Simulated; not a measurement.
# Sc2NF2 MXene monolayer in a perpendicular field, part 2 of 3

Wanted: the out-of-plane response of the Sc2NF2 MXene monolayer. A positive field points along +c.

Plane-wave DFT, r2SCAN-D4, built-in PAW.

So far. Step 2 (Relaxing the slab): The lattice constant a goes from 3.155 to 3.171 Å.

### 3. Atoms held, field 0

A sawtooth potential applies the field, turning back in the middle of the vacuum. With the dipole correction the typed value is the field outside the slab. The induced dipole is small, so the SCF threshold is tight.

The cell differs from the one that the last finished run ended in (c 40.180 → 22.800 Å).

Input file input.yaml:

```yaml
crystal:
  lattice:
    - [3.1707682624, 0.0, 0.0]
    - [-1.5853841312, 2.7459658648, 0.0]
    - [0.0, 0.0, 22.7999419034]
  atoms:
    - { symbol: F, position: [0.3333333333, 0.6666666667, 0.3947378479] }
    - { symbol: Sc, position: [0.6666666667, 0.3333333333, 0.4464578153] }
    - { symbol: "N", position: [0.0, 0.0, 0.5] }
    - { symbol: Sc, position: [0.3333333333, 0.6666666667, 0.5535421847] }
    - { symbol: F, position: [0.6666666667, 0.3333333333, 0.6052621521] }
kpoints:
  mp_grid: { grid: [18, 18, 1] }
  band_path:
    path: [[0, 0, 0], [0.5, 0, 0], [0.33333333, 0.33333333, 0], [0, 0, 0]]
    npoints: 16
hamiltonian:
  xc: r2scan
  dispersion: d4
scf:
  occupations: { method: fermi_dirac, width: 0.05 }
  convergence: { dr2_threshold: 1.0e-10 }
efield:
  axis: 3
  dipole_correction: true
  ramp_position: 0.97
  ramp_width: 0.06
  amplitude: 0
output:
  dos: { projected: true, e_range: [-6, 5] }
  bader: true
  write_potential: true
  write_density: true
  volumetric_format: npy
  elf: true
```

The run is started by

```console
dft run input.yaml --threads 4 --pin off --max-ram 6144MiB --backend cpu --events-out ev --progress --plain --runs-dir out
```

Numbers of over 12 decimals in the logs are rounded to 6 here.

Output:

```text
[...]
Crystal: 5 atoms, lattice volume = 198.515 Å³
Basis set: ecut = 500 eV, 5021 PW (Γ), exchange–correlation on 96×96×720 points (64 copies of the dense FFT grid, shifted against one another)
Bands: 26, of which v1, the nominal top of the filled ones, is band 21 counted from 1 (20 counted from 0)
Symmetry: 6 space group operations
k-points: 37 of 324 (time reversal used)
[...]
SCF iter   1: F=—  HF=-6295.547741 eV  |F-HF|=—  |Δ(HF+E_count)|=         —  Δρ=8.16e-3  dr2=1.21e-1  dr2_τ=1.95e-1  ethr=1.77e-3  p=0.000 e·Å  D=3.04e-14 V/Å  ΔV_dip=-0.00 eV  dr2_dipole=2.02e-10  V_vac-E_F(+/−)=3.58/3.58 eV  ⟨swp⟩=7.6  Hψ=4866  notcnv=0
efield: sawtooth ramp at fractional position 0.9700 (set: `efield.ramp_position`, or a place that a band, a saddle search or an elastic batch's reference lends), width 0.0600; the density the first Hamiltonian is built on has a dipole p = 0.000 e·Å; the dipole correction subtracts the counter field D = 3.04e-14 V/Å, which shifts the + side's vacuum level by -0.00 eV against the − side's; the planar-averaged density in the ramp window peaks in size at 1.0e-5 e/Å³
[...]
SCF iter   2: F=—  HF=-6295.703990 eV  |F-HF|=—  |Δ(HF+E_count)|=   1.56e-1  Δρ=7.09e-3  dr2=5.56e-2  dr2_τ=7.38e-3  ethr=2.95e-4  p=0.000 e·Å  D=1.15e-5 V/Å  ΔV_dip=-0.00 eV  dr2_dipole=2.10e-10  V_vac-E_F(+/−)=3.37/3.37 eV  ⟨swp⟩=4.0  Hψ=2427  notcnv=0  defer=20
[...]
SCF iter  10: F=-6295.689939 eV  HF=-6295.689939 eV  |F-HF|=1.44e-9  |Δ(HF+E_count)|=   3.35e-9  Δρ=9.86e-8  dr2=2.12e-11  dr2_τ=1.09e-12  ethr=1.00e-12  p=0.000 e·Å  D=2.52e-9 V/Å  ΔV_dip=-0.00 eV  dr2_dipole=3.99e-17  V_vac-E_F(+/−)=3.52/3.52 eV  ⟨swp⟩=7.6  Hψ=3098  notcnv=0
SCF 1 converged in 10 iterations: F = -6295.689939 eV  dr2 = 2.12e-11
[...]
NSCF: frozen V_eff on 49 k-points
efield: sawtooth ramp at fractional position 0.9700 (kept from the solve that this one continues, or follows in the run), width 0.0600; the density the first Hamiltonian is built on has a dipole p = 0.000 e·Å; the dipole correction subtracts the counter field D = 2.52e-9 V/Å, which shifts the + side's vacuum level by -0.00 eV against the − side's; the planar-averaged density in the ramp window peaks in size at 1.3e-6 e/Å³
[...]
SCF converged after 10 iterations
Free energy (F): -6295.689939 eV
[...]
Internal energy: -6295.679574 eV  (E = F + TS)
E sigma→0 (E₀):  -6295.684757 eV
Entropy (-TS):   -0.010365 eV (-2.073 meV/atom)
Fermi energy:    1.126276 eV
Dipole field:    D = -0.000000 V/Å  (p = -0.000000 e·Å, saw-weighted, corrected)
Work function:   Φ+ = 3.5244 eV   Φ− = 3.5244 eV
Levels:          The Fermi level and band energies are counted from a zero that moves with the ramp; work functions are not
[...]
--- Band table (eV; the first three rows and the last of 37) ---
  k-point 0: bands = [... 17 lower, -3.8887, -2.8925, -2.8925, 2.0515, 2.0515, 2.2087, 3.3653, 3.5873, ... 1 higher]
  k-point 1: bands = [... 17 lower, -3.8680, -2.9818, -2.9108, 1.9724, 2.1041, 2.2224, 3.4291, 3.4867, ... 1 higher]
  k-point 2: bands = [... 17 lower, -3.8187, -3.2171, -2.9599, 1.7436, 2.2562, 2.2954, 3.4269, 3.5678, ... 1 higher]
  k-point 36: bands = [... 17 lower, -4.2788, -4.2788, -3.6854, 2.2926, 2.7145, 2.7145, 3.7389, 4.0770, ... 1 higher]
--- Bader charges: 5 sites ---
  site symbol  charge [e]  shift [e]
     0      F     -0.8239     0.0001
     1     Sc      1.8232     0.0001
     2      N     -1.9987     0.0003
     3     Sc      1.8232     0.0001
     4      F     -0.8239     0.0001
  estimated error of the sums over rays = 5.0e-4 e
```

The job ended after 28 s (4 threads of Arm Neoverse V1, shared host; peak memory 0.95 GiB; 1.8 min of CPU time).

In the SCF lines HF is the Harris–Foulkes energy and dr2 the Hartree energy of the density residual, in eV; the loop may stop once dr2 is under the threshold and the program's other checks hold. Hψ counts applications of the Hamiltonian.

Numbers from this step:

| Quantity | Value |
| --- | --- |
| energy at zero smearing | -6295.6848 eV |
| work function, upper face | 3.524 eV |
| dipole along the normal | -6.59e-9 e·Å |

Running mean over a fixed 2.7 Å (it still follows the layers) of the planar mean; the ramp of the sawtooth is left out. The electron's electrostatic potential energy less the Fermi level by z:

| z (Å) | electron's electrostatic potential energy less the Fermi level (eV) |
| --- | --- |
| 3.0 | 3.52 |
| 3.5 | 3.52 |
| 4.0 | 3.52 |
| 4.5 | 3.52 |
| 5.0 | 3.52 |
| 5.5 | 3.52 |
| 6.0 | 3.52 |
| 6.5 | 3.51 |
| 7.0 | 3.38 |
| 7.5 | 2.39 |
| 8.0 | 0.351 |
| 8.5 | -2.13 |
| 9.0 | -5.59 |
| 9.5 | -8.29 |
| 10.0 | -9.94 |
| 10.5 | -10.4 |
| 11.0 | -10.6 |
| 11.5 | -10.8 |
| 12.0 | -10.4 |
| 12.5 | -10.4 |
| 13.0 | -9.39 |
| 13.5 | -7.39 |
| 14.0 | -4.16 |
| 14.5 | -1.05 |
| 15.0 | 1.23 |
| 15.5 | 2.96 |
| 16.0 | 3.46 |
| 16.5 | 3.52 |
| 17.0 | 3.52 |
| 17.5 | 3.52 |
| 18.0 | 3.52 |
| 18.5 | 3.52 |
| 19.0 | 3.52 |
| 19.5 | 3.52 |

The density of states has structure finer than the step of the table below, so its rows give means over 0.25 eV, whole bins alone (the curve runs from -6 to 1.99 eV). Peaks (eV: height): -5.530: 7.18, -4.810: 29.3.

Table of density of states by energy, zero at the Fermi level; means over each step:

energy (eV), density of states (states/eV a cell) and a bar:
```
    -5.75        1.5 #####
    -5.50        3.5 ###########
    -5.25        1.6 #####
    -5.00        2.8 #########
    -4.75        9.7 ##############################
    -4.50        2.9 #########
    -4.25        2.6 ########
    -4.00        0.6 ##
    -3.75        0.0 
    -3.50        0.0 
    -3.25        0.0 
    -3.00        0.0 
    -2.75        0.0 
    -2.50        0.0 
    -2.25        0.0 
    -2.00        0.0 
    -1.75        0.0 
    -1.50        0.0 
    -1.25        0.0 
    -1.00        0.3 #
    -0.75        0.9 ###
    -0.50        1.0 ###
    -0.25        1.1 ###
     0.00        1.2 ####
     0.25        1.5 #####
     0.50        1.1 ###
     0.75        1.5 #####
     1.00        2.2 #######
     1.25        1.7 #####
     1.50        1.6 #####
     1.75        1.4 ####
```

Projected DOS per atom over height of the atomic layer and energy from the Fermi level. Layers: F Sc N Sc F from below.

Ten even steps from '_' (0.0 states/eV) to '@' (4.7 states/eV), each cell a mean:
```
__..__..__
__..__..__
__..__..__
__..__..__
__..__..__
__..__..__
__..__..__
__________
__________
__________
__________
__________
__________
__________
__________
__________
____..____
____==____
__..@@..__
____--____
____==____
____..____
```
Columns: height of the atomic layer (Å) from 9 to 13.8; rows upwards: energy from the Fermi level (eV) from -5.96 to 1.96.

Electronic bands along the path, in eV, zero at the Fermi level:

| point | band 17 | band 18 | band 19 | band 20 | band 21 | band 22 | band 23 | band 24 |
| --- | --- | --- | --- | --- | --- | --- | --- | --- |
| Γ | -7.83 | -5.01 | -4.02 | -4.02 | 0.93 | 0.93 | 1.08 | 2.24 |
| halfway | -7.87 | -5.10 | -4.84 | -4.25 | -0.19 | 1.61 | 1.83 | 2.22 |
| M | -7.89 | -5.74 | -4.75 | -4.36 | -0.97 | 2.08 | 2.79 | 2.91 |
| halfway | -7.86 | -5.66 | -4.84 | -4.78 | -0.16 | 2.15 | 2.29 | 2.45 |
| K | -7.85 | -5.41 | -5.41 | -4.81 | 1.17 | 1.59 | 1.59 | 2.61 |
| halfway | -7.88 | -5.18 | -4.83 | -4.51 | 0.40 | 0.62 | 2.41 | 2.56 |
| Γ | -7.83 | -5.01 | -4.02 | -4.02 | 0.93 | 0.93 | 1.08 | 2.24 |

Valence density in the ca plane at fractional y = 0.333, with atoms of Sc and F within 0.2 Å of it. It is the smooth field of the valence electrons, not physical close to the nuclei.

Values in units of 1e0 e/Å³, 5 rows by 16 columns, each cell a mean:
```
0.0 0.0 0.0 0.0 0.0 0.0 0.0 0.1 1.8 1.1 0.2 0.3 1.8 0.2 0.0 0.0
0.0 0.0 0.0 0.0 0.0 0.0 0.0 0.1 4.7 3.0 0.1 0.6 7.8 0.5 0.0 0.0
0.0 0.0 0.0 0.0 0.0 0.0 0.0 0.1 1.9 1.2 0.2 0.3 2.0 0.2 0.0 0.0
0.0 0.0 0.0 0.0 0.0 0.0 0.0 0.2 0.2 0.3 0.4 0.4 0.1 0.0 0.0 0.0
0.0 0.0 0.0 0.0 0.0 0.0 0.0 0.2 0.2 0.3 0.4 0.3 0.1 0.0 0.0 0.0
```
Columns run along c (16.0 Å, from fractional 0.07 to 0.77 of the cell), rows up along a (3.2 Å). Atoms in or near the plane, at fractional coordinates: Sc at (0.45, 0.67), F at (0.61, 0.67).

ELF in the ca plane at fractional y = 0.333, with atoms of Sc and F within 0.2 Å of it. It is the smooth field of the valence electrons, not physical close to the nuclei.

Values, 5 rows by 16 columns, each cell a mean:
```
0.00 0.00 0.00 0.00 0.00 0.03 0.11 0.55 0.28 0.19 0.32 0.73 0.27 0.01 0.00 0.00
0.00 0.00 0.00 0.00 0.00 0.00 0.20 0.46 0.41 0.13 0.54 0.70 0.41 0.02 0.00 0.00
0.00 0.00 0.00 0.00 0.00 0.04 0.13 0.55 0.28 0.18 0.33 0.72 0.27 0.01 0.00 0.00
0.00 0.00 0.00 0.00 0.01 0.18 0.43 0.11 0.50 0.29 0.15 0.16 0.04 0.00 0.00 0.00
0.00 0.00 0.00 0.00 0.01 0.19 0.44 0.10 0.51 0.29 0.13 0.14 0.03 0.00 0.00 0.00
```
Columns run along c (16.0 Å, from fractional 0.12 to 0.82 of the cell), rows up along a (3.2 Å). Atoms in or near the plane, at fractional coordinates: Sc at (0.45, 0.67), F at (0.61, 0.67).

Electrostatic potential energy in the ca plane at fractional y = 0.333, with atoms of Sc and F within 0.2 Å of it. With pseudopotentials it is smooth inside the atoms' cores, unlike the true potential.

Values in eV, 5 rows by 16 columns, each cell a mean:
```
  5   5   5   5   5   5   4   0 -23 -16   0  -3 -14   4   5   5
  5   5   5   5   5   5   4  -3 -36 -28   0  -4 -39   0   5   5
  5   5   5   5   5   5   4   0 -24 -17  -1  -3 -15   4   5   5
  5   5   5   5   5   5   4   2  -3  -2  -3 -10   0   4   5   5
  5   5   5   5   5   5   5   2  -3  -1  -3 -10   0   4   5   5
```
Columns run along c (16.0 Å, from fractional 0.07 to 0.77 of the cell; values clipped at the 3rd and 97th percentile), rows up along a (3.2 Å). Atoms in or near the plane, at fractional coordinates: Sc at (0.45, 0.67), F at (0.61, 0.67).

The work function of the upper face is 3.52 eV.

### 4. Atoms held, field 0.1 V/Å

Changes to input.yaml since step 3:

```diff
@@ -25,8 +25,6 @@
   dipole_correction: true
-  ramp_position: 0.97
-  ramp_width: 0.06
-  amplitude: 0
+  ramp_position: 0.9241
+  ramp_width: 0.1518
+  amplitude: 0.1
 output:
-  dos: { projected: true, e_range: [-6, 5] }
-  bader: true
   write_potential: true
@@ -34,2 +32 @@
   volumetric_format: npy
-  elf: true
```

Output:

```text
[...]
Crystal: 5 atoms, lattice volume = 198.515 Å³
Basis set: ecut = 500 eV, 5021 PW (Γ), exchange–correlation on 96×96×720 points (64 copies of the dense FFT grid, shifted against one another)
Bands: 26, of which v1, the nominal top of the filled ones, is band 21 counted from 1 (20 counted from 0)
Symmetry: 6 space group operations
k-points: 37 of 324 (time reversal used)
[...]
k-point 0: bands = [... 17 lower, -3.8888, -2.8927, -2.8927, 2.0513, 2.0513, 2.2085, 3.3457, 3.5846, ... 1 higher]
  k-point 1: bands = [... 17 lower, -3.8680, -2.9819, -2.9110, 1.9722, 2.1039, 2.2222, 3.4009, 3.4996, ... 1 higher]
  k-point 2: bands = [... 17 lower, -3.8188, -3.2172, -2.9600, 1.7434, 2.2560, 2.2952, 3.4178, 3.5634, ... 1 higher]
  k-point 36: bands = [... 17 lower, -4.2795, -4.2784, -3.6856, 2.2923, 2.7132, 2.7155, 3.7388, 4.0740, ... 1 higher]
[key lines of the parts left out:]
SCF converged after 11 iterations
Free energy (F): -6295.691109 eV
Fermi energy:    1.126087 eV
Dipole field:    D = 0.021323 V/Å  (p = 0.023393 e·Å, saw-weighted, corrected)
```

Run time: 20 s. Hardware: 4 threads; peak memory 0.94 GiB; 80 s of CPU time.

The dipole is 0.0234 e·Å.

### 5. Single point, field -0.1 V/Å

Changes to input.yaml since step 4:

```diff
@@ -27,3 +27,3 @@
   ramp_width: 0.1518
-  amplitude: 0.1
+  amplitude: -0.1
 output:
```

Output:

```text
[...]
Crystal: 5 atoms, lattice volume = 198.515 Å³
Basis set: ecut = 500 eV, 5021 PW (Γ), exchange–correlation on 96×96×720 points (64 copies of the dense FFT grid, shifted against one another)
Bands: 26, of which v1, the nominal top of the filled ones, is band 21 counted from 1 (20 counted from 0)
Symmetry: 6 space group operations
k-points: 37 of 324 (time reversal used)
[...]
k-point 0: bands = [... 17 lower, -3.8888, -2.8927, -2.8927, 2.0513, 2.0513, 2.2085, 3.3457, 3.5846, ... 1 higher]
  k-point 1: bands = [... 17 lower, -3.8680, -2.9819, -2.9110, 1.9722, 2.1039, 2.2222, 3.4009, 3.4996, ... 1 higher]
  k-point 2: bands = [... 17 lower, -3.8188, -3.2172, -2.9600, 1.7434, 2.2560, 2.2952, 3.4178, 3.5634, ... 1 higher]
  k-point 36: bands = [... 17 lower, -4.2795, -4.2784, -3.6856, 2.2923, 2.7132, 2.7155, 3.7388, 4.0740, ... 1 higher]
[key lines of the parts left out:]
SCF converged after 11 iterations
Free energy (F): -6295.691109 eV
Fermi energy:    1.126087 eV
Dipole field:    D = -0.021323 V/Å  (p = -0.023393 e·Å, saw-weighted, corrected)
```

Run time: 20 s. Hardware: 4 threads; peak memory 0.94 GiB.

The dipole is -0.0234 e·Å.

### 6. Single point, field 0.5 V/Å

Changes to input.yaml since step 5:

```diff
@@ -25,5 +25,5 @@
   dipole_correction: true
-  ramp_position: 0.9241
-  ramp_width: 0.1518
-  amplitude: -0.1
+  ramp_position: 0.8525
+  ramp_width: 0.295
+  amplitude: 0.5
 output:
```

Output:

```text
[...]
Crystal: 5 atoms, lattice volume = 198.515 Å³
Basis set: ecut = 500 eV, 5021 PW (Γ), exchange–correlation on 96×96×720 points (64 copies of the dense FFT grid, shifted against one another)
Bands: 26, of which v1, the nominal top of the filled ones, is band 21 counted from 1 (20 counted from 0)
Symmetry: 6 space group operations
k-points: 37 of 324 (time reversal used)
[...]
k-point 0: bands = [... 17 lower, -3.8899, -2.8960, -2.8960, 2.0468, 2.0468, 2.2032, 2.7214, 3.3482, ... 1 higher]
  k-point 1: bands = [... 17 lower, -3.8691, -2.9853, -2.9143, 1.9673, 2.0994, 2.2173, 2.7805, 3.3998, ... 1 higher]
  k-point 2: bands = [... 17 lower, -3.8200, -3.2206, -2.9634, 1.7385, 2.2514, 2.2901, 2.9480, 3.4456, ... 1 higher]
  k-point 36: bands = [... 17 lower, -4.2850, -4.2793, -3.6894, 2.2863, 2.7032, 2.7146, 3.7367, 4.0598, ... 1 higher]
[key lines of the parts left out:]
SCF converged after 13 iterations
Free energy (F): -6295.719186 eV
Fermi energy:    1.121508 eV
Dipole field:    D = 0.106654 V/Å  (p = 0.117006 e·Å, saw-weighted, corrected)
```

It took 24 s on 4 threads; peak memory 0.94 GiB.

The dipole is 0.117 e·Å.

### 7. Single point, field -0.3 V/Å

Changes to input.yaml since step 6:

```diff
@@ -25,6 +25,8 @@
   dipole_correction: true
-  ramp_position: 0.8525
-  ramp_width: 0.295
-  amplitude: 0.5
+  ramp_position: 0.921
+  ramp_width: 0.1581
+  amplitude: -0.3
 output:
+  dos: { projected: true, e_range: [-6, 5] }
+  bader: true
   write_potential: true
@@ -32 +34,2 @@
   volumetric_format: npy
+  elf: true
```

Output:

```text
[...]
Crystal: 5 atoms, lattice volume = 198.515 Å³
Basis set: ecut = 500 eV, 5021 PW (Γ), exchange–correlation on 96×96×720 points (64 copies of the dense FFT grid, shifted against one another)
Bands: 26, of which v1, the nominal top of the filled ones, is band 21 counted from 1 (20 counted from 0)
Symmetry: 6 space group operations
k-points: 37 of 324 (time reversal used)
[...]
k-point 36: bands = [... 17 lower, -4.2815, -4.2780, -3.6866, 2.2906, 2.7094, 2.7162, 3.7384, 4.0677, ... 1 higher]
--- Bader charges: 5 sites ---
  site symbol  charge [e]  shift [e]
     0      F     -0.8187     0.0001
     1     Sc      1.8309     0.0001
     2      N     -1.9986     0.0003
     3     Sc      1.8155     0.0001
     4      F     -0.8291     0.0001
  estimated error of the sums over rays = 5.1e-4 e
[key lines of the parts left out:]
SCF converged after 12 iterations
Free energy (F): -6295.700467 eV
Fermi energy:    1.124836 eV
Dipole field:    D = -0.063978 V/Å  (p = -0.070188 e·Å, saw-weighted, corrected)
```

Wall time 32 s (4 threads); peak memory 0.95 GiB.

The dipole is -0.0702 e·Å.

### 8. Response, atoms held

This step: plane-wave DFT, r2SCAN-D4, built-in PAW; response to a field along the normal, atoms held.

The dipoles give the slope, and the difference of two potentials shows where the field is screened.

Numbers from this step:

- equivalent conductor thickness p/(ε₀AE): 4.862 Å
- distance between the outer atoms: 4.800 Å

Dipole of the cell against applied field:

| applied field (V/Å) | dipole of the cell (e·Å) |
| --- | --- |
| -0.300 | -0.0702 |
| -0.100 | -0.0234 |
| 0.000 | 0 |
| 0.100 | 0.0234 |
| 0.500 | 0.117 |

Local field over the applied field, running mean. From the potentials at -0.1 and 0.1 V/Å; running mean over 2.5 Å. The local field over applied field by z:

z (Å), local field over applied field and a bar:
```
      4.5       1.00 ##############################
      5.0       1.00 ##############################
      5.5       1.00 ##############################
      6.0       1.00 ##############################
      6.5       0.99 ##############################
      7.0       0.95 #############################
      7.5       0.87 ##########################
      8.0       0.76 ######################
      8.5       0.62 ##################
      9.0       0.48 #############
      9.5       0.33 #########
     10.0       0.21 #####
     10.5       0.13 ##
     11.0       0.08 #
     11.5       0.06 
     12.0       0.09 #
     12.5       0.16 ###
     13.0       0.26 ######
     13.5       0.39 ##########
     14.0       0.54 ###############
     14.5       0.68 ####################
     15.0       0.81 ########################
     15.5       0.91 ###########################
     16.0       0.97 #############################
     16.5       0.99 ##############################
     17.0       1.00 ##############################
     17.5       1.00 ##############################
     18.0       1.00 ##############################
     18.5       1.00 ##############################
```

The induced electron density oscillates, so the rows of the table below give means over windows of 0.5 Å about each position, cut where the curve ends. Its maxima inside the range that stand out by 2 % of the span (Å: e/Å³ per V/Å): 8.36: 0.00318, 9.12: 0.0018, 10.13: 0.00185, 13.17: -4.5e-4, 13.93: -0.00110. Its minima: 8.87: 0.00110, 9.63: 4.5e-4, 12.67: -0.00185, 13.68: -0.0018, 14.44: -0.00318.

Electrons, planar mean, per unit field. Induced electron density against z; means over each step:

| z (Å) | induced electron density (e/Å³ per V/Å) |
| --- | --- |
| 4.5 | 1.3e-7 |
| 5.0 | 5.4e-7 |
| 5.5 | 2.4e-6 |
| 6.0 | 1.0e-5 |
| 6.5 | 4.5e-5 |
| 7.0 | 1.9e-4 |
| 7.5 | 7.1e-4 |
| 8.0 | 0.00204 |
| 8.5 | 0.00271 |
| 9.0 | 0.00147 |
| 9.5 | 7.2e-4 |
| 10.0 | 0.00145 |
| 10.5 | 0.00122 |
| 11.0 | 4.8e-4 |
| 11.5 | -6.3e-5 |
| 12.0 | -8.1e-4 |
| 12.5 | -0.00153 |
| 13.0 | -9.6e-4 |
| 13.5 | -0.00116 |
| 14.0 | -0.00171 |
| 14.5 | -0.00284 |
| 15.0 | -0.00141 |
| 15.5 | -4.3e-4 |
| 16.0 | -1.1e-4 |
| 16.5 | -2.5e-5 |
| 17.0 | -5.7e-6 |
| 17.5 | -1.3e-6 |
| 18.0 | -3.0e-7 |

By hand: between -0.1 and 0.1 V/Å the dipole changes by 0.04679 e·Å, a slope of 0.2339 e·Å²/V. A perfect conductor of thickness t has p = ε₀AEt, so t = 180.95 × 0.2339 / 8.707 = 4.86 Å (e/ε₀ = 180.95 V·Å, A in Å²).

The induced dipole is that of a conductor 4.86 Å thick.

(Continued in part 3 of 3.)

[Logs are printed without paths, hosts, clocks, repeated set-up lines and the standing remarks that a program may print on its own settings, such as how far it seeks lower states.]

[Hosts, paths, dates, database ids (printed as entryN), source tags and the programs' standing remarks are cut or masked in the printed files.]

[Maps of the electrostatic potential energy from the program leave out the sawtooth potential of an applied field or a dipole correction, so their vacuum need not be flat; planar profiles and work functions include it.]
